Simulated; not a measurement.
The crystal is Ge3F2 (fluorine-terminated (110) film, 3 layers).

The cell holds 10 atoms: 6 Ge and 4 F. Cell: a = 4.001 Å, b = 5.658 Å, c = 36.800 Å, α = 90.0°, β = 90.0°, γ = 90.0°. It derives from Ge. Vacuum lies along c.

```xyz
10
Lattice="4.0008 0.0000 0.0000 0.0000 5.6580 0.0000 0.0000 0.0000 36.8000" Properties=species:S:1:pos:R:3
Ge    0.0000    0.0177   16.4073
Ge    0.0000    4.2400   18.4000
Ge    2.0004    2.8325   18.4000
Ge    2.0004    1.3968   16.4073
Ge    0.0000    0.0177   20.3927
Ge    2.0004    1.3968   20.3927
F     0.0000    4.6334   15.0110
F     2.0004    2.4391   15.0110
F     0.0000    4.6334   21.7890
F     2.0004    2.4391   21.7890
```

The structure was relaxed with PBEsol (ions only). The runs that relaxed it are not among those shown.

Gaps computed with an electronic-structure code without a self-energy: PBEsol 0.58 eV and PBEsol+SOC 0.58 eV.

Q: What gap should G0W0 on PBEsol give (4×4×1 mesh, 1228 empty bands, screening to 75 eV, PAW set soft_1 files)?

About 1.35 eV: on its mesh the run moves the gap from 0.61 eV by +0.77 eV, and the mesh misses the edges by 0.03 eV. Bands and cutoff are finite, so the gap is not at the basis limit. The miss can reach some tenths of an eV and take either sign; the mesh is an error of its own. In a film the band edges may be surface states, so its gap need not approach the bulk's. At these cutoffs the gaps of films stand short of the band limit, often by tenths of an eV, while the trend with thickness is less touched. In a film the band edges may be surface states, so its gap need not approach the bulk's. At these cutoffs the gaps of films stand short of the band limit, often by tenths of an eV, while the trend with thickness is less touched. The mesh in the plane is coarse for a sheet; gap and any exciton binding can still move on denser ones. The many-body steps are scalar-relativistic: spin-orbit coupling is not in them.

Wall times in the study that this comes from, which may hold more runs than are used here (Ge3F2, 10 atoms, cutoff 420 eV), all on 1 × NVIDIA H100 80GB HBM3 (shared by up to 6 runs) with 3 threads of AMD EPYC 7R13 (Zen 3), shared host:

| run | level | k-mesh | empty bands | screening cutoff | frequencies | wall time |
| --- | --- | --- | --- | --- | --- | --- |
| SCF and bands | PBEsol | 6×4×1 | – | – | – | 10 s |
| G0W0 | PBEsol | 4×4×1 | 1228 | 75 eV | contour deformation | 1.8 min |
| SCF and bands | PBEsol, spin-orbit | 6×4×1 | – | – | – | 12 s |

[Paths, hosts, dates, memory and timing lines, banners, echoed tables and standing remarks are left out of the program output.]

[Logs are printed without paths, hosts, clocks, repeated set-up lines and the standing remarks that a program may print on its own settings, such as how far it seeks lower states.]

[Runs of the session that timed out or met a known fault of the program may be left out.]

[Cells called generated may have been cut or substituted from an entry of the Crystallography Open Database or the Materials Project.]

[Hosts, paths, dates, database ids (printed as entryN), source tags and the programs' standing remarks are cut or masked in the printed files.]
